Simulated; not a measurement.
Output of an unnamed-code run (abridged):

```
WARN dft: RAYON_NUM_THREADS=1 ignored (pool sized by the plan → 1); use --threads N
Pseudopotentials: kind: paw
Pseudopotential: Na, paw, valence charge 9
Pseudopotential: Li, paw, valence charge 3
Crystal: 8 atoms, lattice volume = 200.116 Å³
Basis set: ecut = 420 eV, 3871 PW (Γ), exchange–correlation on 90×90×80 points (8 copies of the dense FFT grid, shifted against one another)
Bands: 26, of which v1, the nominal top of the filled ones, is band 18 counted from 1 (17 counted from 0)
Symmetry: 1 space group operations
Space group: P1 (ITA 1), of the structure as read, at distance tolerance 5.8e-5 Å
k-points: 42 of 80 (time reversal used)
PAW frozen core: Na, regenerated for the run's functional, and the local potential with it
Initial density: superposition of atomic densities (chi_scale 0.1, normalization cell, long waves kept (reshape's long-wave potential 0.00 eV rms))
Initial wavefunctions: pseudopotential atomic-orbital guess
Eigensolver: davidson
Functional: x = pbesol(κ = 0.804, μ = 0.12345679012345678), c = pbesol(β = 0.046)
SCF iter   1: F=—  HF=-4169.580938 eV  |F-HF|=—  |Δ(HF+E_count)|=         —  Δρ=7.42e-3  dr2=4.24e-1  ethr=3.10e-3  ⟨swp⟩=9.0  Hψ=5539  notcnv=0
all-band conjugate gradients solve this SCF's bands
preconditioner: auto → Kerker (q_TF=auto, 2.050 Å⁻¹)
SCF iter   2: F=—  HF=-4169.491037 eV  |F-HF|=—  |Δ(HF+E_count)|=   8.99e-2  Δρ=4.49e-3  dr2=2.00e-1  ethr=1.18e-3  ⟨swp⟩=1.9  Hψ=1528  notcnv=0
SCF iter   3: F=—  HF=-4169.431432 eV  |F-HF|=—  |Δ(HF+E_count)|=   5.96e-2  Δρ=1.07e-3  dr2=9.23e-3  ethr=5.56e-4  ⟨swp⟩=2.0  Hψ=1553  notcnv=0
SCF iter   4: F=—  HF=-4169.428122 eV  |F-HF|=—  |Δ(HF+E_count)|=   3.31e-3  Δρ=4.06e-4  dr2=6.04e-4  ethr=2.56e-5  ⟨swp⟩=2.9  Hψ=1572  notcnv=0
SCF iter   5: F=—  HF=-4169.427936 eV  |F-HF|=—  |Δ(HF+E_count)|=   1.86e-4  Δρ=1.34e-4  dr2=1.04e-4  ethr=1.68e-6  ⟨swp⟩=2.0  Hψ=1808  notcnv=0
SCF iter   6: F=—  HF=-4169.427902 eV  |F-HF|=—  |Δ(HF+E_count)|=   3.38e-5  Δρ=1.45e-5  dr2=7.56e-7  ethr=2.88e-7  ⟨swp⟩=2.8  Hψ=1573  notcnv=0
SCF iter   7: F=—  HF=-4169.427875 eV  |F-HF|=—  |Δ(HF+E_count)|=   2.71e-5  Δρ=3.24e-6  dr2=3.68e-8  ethr=2.78e-10  ⟨swp⟩=8.3  Hψ=5421  notcnv=0
SCF iter   8: F=-4169.427875 eV  HF=-4169.427875 eV  |F-HF|=2.34e-9  |Δ(HF+E_count)|=   1.09e-9  Δρ=1.41e-6  dr2=3.78e-9  ethr=1.02e-10  ⟨swp⟩=2.4  Hψ=3522  notcnv=0
SCF 1 converged in 8 iterations: F = -4169.427875 eV  dr2 = 3.78e-9
SCF converged after 8 iterations
Free energy (F): -4169.427875 eV
Harris-Foulkes:  -4169.427875 eV  (|F-HF|=2.34e-9)
Internal energy: -4169.282904 eV  (E = F + TS)
E sigma→0 (E₀):  -4169.355390 eV
Entropy (-TS):   -0.144970 eV (-18.121 meV/atom)
Fermi energy:    1.166244 eV
--- Per-component energies (eV) ---
  E_band       = -1023.670521
  E_kinetic    = 318.302073
  E_local      = -4190.773038  (includes V_loc(G=0)·N_el)
  E_nonlocal   = 438.926703
  E_hartree    = 1428.957672
  E_xc         = -119.362951
  E_vxc        = -154.490238  (∫ρ·V_xc dr)
  E_paw        = -702.499363  (= ΣΔE_a)
  E_vpaw       = -293.552648  (= ΣTr[D̂ρ^β])
  E_aug_tail   = 0.001584  (compensation charges beyond the density's cutoff)
  E_ewald      = -1342.944973
  E_core_change = 0.109388  (= ΣΔE_core)
  E_smearing   = -0.144970  (= −TS)
  E_closure    = -0.000000  (closes the sum)
  Σ components = -4169.427875   (vs F -4169.427875, Δ=0.00e0)
--- Forces (eV/Å), atoms counted from 1 ---
  atom   1  Na     0.03799024    -0.08775020     0.02274668
  atom   2  Na    -0.12278916    -0.02777052     0.04651360
  atom   3  Li     0.07811616    -0.02615145     0.01792002
  atom   4  Li    -0.05691402    -0.01060220    -0.06577053
  atom   5  Li     0.04501946     0.02791438    -0.00121431
  atom   6  Li     0.00162996     0.06657536     0.02402820
  atom   7  Li     0.02146069    -0.00967757     0.01316142
  atom   8  Li    -0.00451306     0.06746045    -0.05738542
  max |Σ_I F_I| component: 1.74e-6 eV/Å
--- Stress (GPa, compression-positive) ---
       -0.115925      -0.001419       0.013009
       -0.001419      -0.129404      -0.010842
        0.013009      -0.010842      -0.627295
  P = ⅓ Tr σ = -0.2909 GPa (-2.909 kbar)
  The stress holds the Pulay correction. Without it, at fixed plane waves, as pw.x and ABINIT print it: P = -0.2924 GPa
--- Band table (eV; the first three rows and the last of 42) ---
  k-point 0: bands = ["-50.9628", "-50.9566", "-45.1874", "-45.1840", "-45.1669", "-45.1624", "-45.1613", "-45.1520", "-23.0583", "-23.0560", "-23.0514", "-23.0501", "-23.0492", "-23.0429", "-2.2876", "0.9827", "1.2865", "1.3583", "1.4050", [...]
  k-point 1: bands = ["-50.9628", "-50.9566", "-45.1871", "-45.1843", "-45.1666", "-45.1628", "-45.1612", "-45.1521", "-23.0582", "-23.0559", "-23.0515", "-23.0501", "-23.0493", "-23.0430", "-2.1127", "0.4011", "1.1505", "1.4979", "1.5389", [...]
  k-point 2: bands = ["-50.9628", "-50.9566", "-45.1863", "-45.1850", "-45.1657", "-45.1637", "-45.1611", "-45.1523", "-23.0582", "-23.0559", "-23.0515", "-23.0502", "-23.0493", "-23.0432", "-1.5913", "-0.7349", "1.5989", "1.8556", "1.8739", [...]
  k-point 41: bands = ["-50.9628", "-50.9566", "-45.1862", "-45.1849", "-45.1655", "-45.1630", "-45.1620", "-45.1525", "-23.0582", "-23.0558", "-23.0518", "-23.0502", "-23.0490", "-23.0432", "-0.6294", "-0.6045", "0.2264", "0.2716", "1.2164", [...]
```

The structure:

```xyz
8
Lattice="6.5452 0.0000 0.0000 -3.2726 5.6683 0.0000 0.0000 0.0000 5.3940" Properties=species:S:1:pos:R:3 pbc="T T T"
Na    -0.0144     3.8315     4.0048
Na     3.3380     1.8938     1.3444
Li    -0.0348     1.8309     1.3181
Li     3.3080     3.8530     4.1051
Li     4.9600     0.8807     4.0350
Li    -1.7125     4.7481     1.3445
Li     1.7146     4.7630     1.3244
Li     1.5314     0.8721     4.0996
```

**Question.** Write an input that gives this output.

**Answer.** Other spellings and defaults could give the same log, and not every line can be read from it. The input that was run (DFT, PBEsol, plane waves, PAW files made with PBE):

Input for the unnamed code:
```yaml
# NaLi3
crystal:
  lattice:
    - [6.545170, 0.000000, 0.000000]
    - [-3.272585, 5.668283, 0.000000]
    - [0.000000, 0.000000, 5.393970]
  atoms:
    - { symbol: Na, position: [0.335780, 0.675954, 0.742452] }
    - { symbol: Na, position: [0.677043, 0.334109, 0.249233] }
    - { symbol: Li, position: [0.156187, 0.323006, 0.244373] }
    - { symbol: Li, position: [0.845287, 0.679749, 0.761056] }
    - { symbol: Li, position: [0.835501, 0.155368, 0.748064] }
    - { symbol: Li, position: [0.157195, 0.837668, 0.249251] }
    - { symbol: Li, position: [0.682109, 0.840289, 0.245540] }
    - { symbol: Li, position: [0.310898, 0.153858, 0.760032] }
basis:
  ecutwfc: 420.0
kpoints:
  mp_grid: { grid: [4, 4, 5] }
hamiltonian:
  xc: pbesol
  pseudopotentials: { paw: { folder: ./paw }, kind: paw }
scf:
  occupations: { method: fermi_dirac, width: 0.1 }
output:
  forces: true
  eigenvalues: true
  stress: true
```

The starting cell comes from a database of computed structures (which also holds hypothetical and non-ambient phases and stackings), without a prior relaxation at this level. Its atoms were displaced at random from the sites of space group no. 194. The unnamed code's pressure includes its estimate of the finite-basis (Pulay) stress.

The unnamed code is a first-principles code.
